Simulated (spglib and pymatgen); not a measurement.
ZrNiP$_{2}$: one structure

```
CELL_PARAMETERS angstrom
      3.59305     0.00000     0.00000
      0.00000     3.59305     0.00000
      0.00000     0.00000     8.95212
ATOMIC_POSITIONS crystal
  Zr 0.00000 0.50000 0.76963
  Zr 0.50000 0.00000 0.23037
  Ni 0.50000 0.50000 0.50000
  Ni 0.00000 0.00000 0.50000
  P  0.50000 0.50000 0.00000
  P  0.00000 0.00000 0.00000
  P  0.00000 0.50000 0.34685
  P  0.50000 0.00000 0.65315
```

**Question.** Compute the reciprocal basis b1, b2, b3 (a_i·b_j = 2π δ_ij).

**Answer.** rows in 1/Å:
```
1.7487  0.0000  0.0000
0.0000  1.7487  0.0000
0.0000  0.0000  0.7019
```

Zone volume 2.146 Å⁻³.

**Question.** Reduce the Γ-centred 12×12×5 Monkhorst–Pack mesh by symmetry and time reversal: how many points are left?

**Answer.** 84 of 720.

Coordinates from mp-1078514 of the Materials Project (computed, not measured). Worked out with spglib and pymatgen to 0.01 Å.
